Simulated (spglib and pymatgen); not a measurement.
Space group Cmmm (No. 65); a = 3.914 Å, b = 19.391 Å, c = 3.475 Å, α = 90.00°, β = 90.00°, γ = 90.00°

```tsv
atom	site	symmetry	x	y	z
Sr	4j	m2m	0.5000	0.1012	0.5000
Cu	4i	m2m	0.0000	0.1993	0.0000
Cu	2a	mmm	0.0000	0.0000	0.0000
O	4i	m2m	0.0000	0.2969	0.0000
O	4i	m2m	0.0000	0.1020	0.0000
O	2b	mmm	0.0000	0.5000	0.0000
```

All Cu atoms are moved by 0.15 Å along [010], the rest is kept.

### Question
Which space group has the crystal after this change?

### Answer
Orthorhombic, point group mm2 (order 4, from 8), Pearson symbol oS20. Sites in one of the equivalent settings:

Space group Amm2 (No. 38); a = 3.475 Å, b = 3.914 Å, c = 19.391 Å, α = 90.00°, β = 90.00°, γ = 90.00°

```csv
atom,site,symmetry,x,y,z
Sr,2b,mm2,0.5000,0.5000,0.1012
Sr,2b,mm2,0.5000,0.5000,0.8988
Cu,2a,mm2,0.0000,0.0000,0.2071
Cu,2a,mm2,0.0000,0.0000,0.8084
Cu,2a,mm2,0.0000,0.0000,0.0077
O,2a,mm2,0.0000,0.0000,0.7031
O,2a,mm2,0.0000,0.0000,0.2969
O,2a,mm2,0.0000,0.0000,0.8980
O,2a,mm2,0.0000,0.0000,0.1020
O,2a,mm2,0.0000,0.0000,0.5000
```

Coordinates from mp-552089 of the Materials Project (computed, not measured). By spglib and pymatgen, symprec 0.01 Å.
